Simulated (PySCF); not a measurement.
Gas-phase reaction: (H2SiO)3 + 3 H2O + 3 O2 ⇌ 3 Si(OH)4

Method: PySCF energies plus ideal-gas RRHO corrections (1 bar). † marks an energy on the PBE0/def2-TZVP geometry and frequencies; other levels use their own. Open shells (unrestricted): O2 (multiplicity 3); the rest are closed-shell singlets. B3LYP is the form with VWN-RPA correlation. (H2SiO)3: computed as isolated molecules; such fragments, hydroxides, amides, oligomers or adducts are transient or little studied in the gas.

```csv
level,"ΔH°(298 K), kJ"
B3LYP/def2-TZVP†,-1928
BLYP/def2-TZVP†,…
HF/def2-TZVP†,…
M06-2X/def2-TZVP†,-2109
PBE0/def2-TZVP,…
r2SCAN/def2-TZVP†,-1963
ωB97M-V/def2-TZVP†,-2040
```

**Question.** What belongs in the gaps?

**Answer.** 
- BLYP/def2-TZVP†, ΔH°(298 K), kJ: -1833
- HF/def2-TZVP†, ΔH°(298 K), kJ: -1837
- PBE0/def2-TZVP, ΔH°(298 K), kJ: -1954
